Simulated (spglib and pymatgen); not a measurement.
Dy₂Co₇B₃: one structure

The cell below is in an arbitrary setting: basis, origin, orientation and order of atoms are not standard.

```xyz
24
Lattice="-2.5065 -4.3415 0.0000 5.0131 0.0000 0.0000 0.0000 0.0000 12.7994" Properties=species:S:1:pos:R:3 pbc="T T T"
B     -0.2508    -2.0680     4.4159
B      2.2557    -0.6209    11.2764
B     -0.2508    -2.0680     1.4465
B     -0.2508    -2.0680    11.2764
B      2.2557    -0.6209     1.4465
B      2.2557    -0.6209     4.4159
Co    -0.2509    -3.5152     9.8199
Co    -0.2509    -3.5152     5.8725
Co     3.5090    -1.3445    12.7599
Co     1.0024    -1.3445     9.8199
Co    -0.2509    -3.5152    12.7599
Co     1.0024    -1.3445     2.9325
Co    -0.2508    -2.0680     7.8462
Co    -0.2509    -3.5152     2.9325
Co     1.0024    -1.3445    12.7599
Co     3.5090    -1.3445     2.9325
Co     3.5090    -1.3445     9.8199
Co     3.5090    -1.3445     5.8725
Co     2.2557    -0.6209     7.8462
Co     1.0024    -1.3445     5.8725
Dy     2.2557    -3.5152     7.8462
Dy     2.2557    -3.5152     4.5119
Dy     2.2557    -3.5152     1.4465
Dy     2.2557    -3.5152    11.1804
```

**Question.** Determine the space group and list the independent atoms.

**Answer.** Hexagonal, point group 6/mmm, Pearson symbol hP24; the primitive cell holds 24 atoms. Sites, in one of the equivalent choices of origin:

Space group P6/mmm (No. 191); a = 5.013 Å, b = 5.013 Å, c = 12.799 Å, α = 90.00°, β = 90.00°, γ = 120.00°

```tsv
atom	site	symmetry	x	y	z
Dy	2e	6mm	0.0000	0.0000	0.2605
Dy	1b	6/mmm	0.0000	0.0000	0.5000
Dy	1a	6/mmm	0.0000	0.0000	0.0000
Co	6i	2mm	0.5000	0.5000	0.3839
Co	6i	2mm	0.5000	0.5000	0.1542
Co	2c	-6m2	0.3333	0.6667	0.0000
B	4h	3m.	0.3333	0.6667	0.2680
B	2d	-6m2	0.3333	0.6667	0.5000
```

Structure: Materials Project mp-569158, relaxed with DFT. (spglib and pymatgen; tolerance 0.01 Å.)
